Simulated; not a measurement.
# Scanning a strain in random rock-salt alloy of TiC and TiO

The script changes a strain step by step and solves each geometry.

Calculated with an electronic-structure code; Kohn-Sham DFT, PBE, PAW set soft_1, plane waves.

### 1. Set-up

The cell holds 64 atoms: 32 Ti, 24 C and 8 O. Its edges and angles: a = 8.580 Å, b = 8.580 Å, c = 8.580 Å, α = 90.0°, β = 90.0°, γ = 90.0°. Rock-salt TiC, 2 x 2 x 2 conventional cells, 8 of 32 C sites given to O at random (x = 0.250), lattice by Vegard's rule (a = 4.29 A); displaced by a Gaussian of 0.02 A.

### 2. Running it

The script builds the cell with ASE, from fixed seeds where it draws at random, so the run can be repeated from this text alone. The 2×2×2 mesh is chosen so that along the periodic directions points times cell width come to 17.1 Å or more. A smearing of 0.05 eV is typed, narrow for a metal. The PAW files are read from a folder beside the script (unnamed code's set soft_1), and the density starts from superposed atoms. The atoms are relaxed first, so that the scan starts at or near a minimum at this cell. No cutoff is typed, so the potentials' recommended one is used (420 eV). Small strains of both signs give the curvature.

scan.py reads:

```python
import time
import warnings
import numpy as np
from ase.build import bulk
import dft as az

warnings.simplefilter("ignore", az.DeckWarning)
u = bulk('TiC', 'rocksalt', a=4.2902, cubic=True)
atoms = u.repeat([2, 2, 2])
rng = np.random.default_rng(137)
sites = rng.permutation([a.index for a in atoms if a.symbol == 'C'])
new = ['O'] * 8
for k, e in zip(sites, new): atoms[k].symbol = e
atoms.rattle(0.02, seed=137)
atoms.wrap()
print(f"{len(atoms)} atoms ({atoms.get_chemical_formula()}), volume {atoms.get_volume():.1f} A^3")

def setup(atoms):
    return (
        az.Crystal.from_ase(atoms)
        .calculation()
        .functional("pbe")
        .pseudopotentials("paw", paw={"folder": "./paw"}, xc_functional="pbe")
        .kpoints(2, 2, 2)
        .occupations("gaussian", width=0.05)
    )

def gap_of(report):
    e = np.concatenate(report["eigenvalues_ev"]); f = np.concatenate(report["occupations"])
    f = f / f.max()  # a half-filled level counts on both sides, so the gap is then zero
    return e[f > 0.3].max(), e[f < 0.7].min()

def relaxed(atoms):
    steps = []
    calc = setup(atoms).relax(force_tolerance=0.03, max_steps=69).forces()
    keep = lambda event: steps.append(event["data"]) if event["event"] == "relax_step" and event["data"].get("accepted", True) else None
    try:
        az.Session.from_yaml(calc.to_yaml()).plan(threads=4).execute(on_event=keep)
    except az.NonConvergedError as error:
        print("relaxation stopped at the step limit:", str(error).split(". ")[0])
    final = atoms.copy()
    final.set_cell(steps[-1].get("cell_ang", atoms.cell))
    final.positions = steps[-1]["positions_ang"]
    print(f"{len(steps)} steps, energy change {steps[-1]['lagrangian_ev'] - steps[0]['lagrangian_ev']:+.3f} eV, largest force component {steps[-1]['allowed_force_max_ev_ang']:.3f} eV/A", flush=True)
    return final

start = time.time()
start_cell = relaxed(atoms)
start_cell.set_constraint()
print(f"relaxed first, in {time.time() - start:.0f} s")

rows = []
for x in [-0.03, -0.02, -0.01, 0, 0.01, 0.02, 0.03]:
    a = start_cell.copy()
    a.set_cell(a.cell[:] @ (np.eye(3) + x * np.array([[0, 0.5, 0], [0.5, 0, 0], [0, 0, 0]])), scale_atoms=True)
    try:
        r = setup(a).forces().stress().band_table().run(threads=4).report
    except az.DftError as error:
        print(x, 'failed:', str(error)[:110])
        continue
    print(x, f"F = {r['free_energy_ev']:.4f} eV after {r['n_iterations']} iterations", flush=True)
    homo, lumo = gap_of(r)
    rows.append((x, r['free_energy_ev'], np.sqrt(np.mean(np.square(r['forces_ev_ang']))), max(lumo - homo, 0), np.trace(r['stress_gpa']) / 3))
low = min(e for _, e, *_ in rows)
print("    strain  E - Emin (meV/atom)  rms force (eV/A)  gap (eV)  P (GPa)")
for x, e, f, gap, p in rows:
    print(f"{x:10.3f} {1000 * (e - low) / len(atoms):20.2f} {f:17.3f} {gap:9.3f} {p:8.2f}")
```

Command:

```sh
$ python scan.py
```

The log of the run:

```text
64 atoms (C24O8Ti32), volume 631.7 A^3
7 steps, energy change -1.934 eV, largest force component 0.017 eV/A
relaxed first, in 311 s
-0.03 F = -90614.8045 eV after 13 iterations
-0.02 F = -90614.9628 eV after 13 iterations
-0.01 F = -90615.0538 eV after 13 iterations
0 F = -90615.0828 eV after 13 iterations
0.01 F = -90615.0429 eV after 13 iterations
0.02 F = -90614.9409 eV after 13 iterations
0.03 F = -90614.7732 eV after 13 iterations
    strain  E - Emin (meV/atom)  rms force (eV/A)  gap (eV)  P (GPa)
    -0.030                 4.35             0.037     0.000     6.08
    -0.020                 1.88             0.028     0.000     6.05
    -0.010                 0.45             0.016     0.000     6.02
     0.000                 0.00             0.006     0.000     6.01
     0.010                 0.62             0.013     0.000     6.03
     0.020                 2.22             0.024     0.000     6.06
     0.030                 4.84             0.036     0.000     6.10
```

Wall time 14 min (4 threads of Arm Neoverse V1, shared host); peak memory 5 GiB.

### 3. Outcome

```
lowest point of the scan                                    : a strain of +0
energy range                                                : 4.84 meV/atom
curvature of the energy density for a shear in the xy plane : 165 GPa
```

The lowest of the points computed is at a strain of +0; the scan spans 4.84 meV/atom. The curvature for a shear in the xy plane is 165 GPa; the ions are clamped to the strained cell, which stiffens it against the relaxed value when the start is relaxed, and any stress left in the start enters it too (here 6.0 GPa). Bands overlap or touch in every run, so the cell is a metal at this level and any non-zero gap printed is a spacing between sampled levels. A metal needs a dense mesh, and this one wasn't tested.

[Logs are printed without paths, hosts, clocks, repeated set-up lines and the standing remarks that a program may print on its own settings, such as how far it seeks lower states.]

[Hosts, paths, dates, database ids (printed as entryN), source tags and the programs' standing remarks are cut or masked in the printed files.]

[Scripts of this kind were picked in part by their result: those with far moves, changed bonds, near-zero gaps or large misses at database cells are mostly left out.]
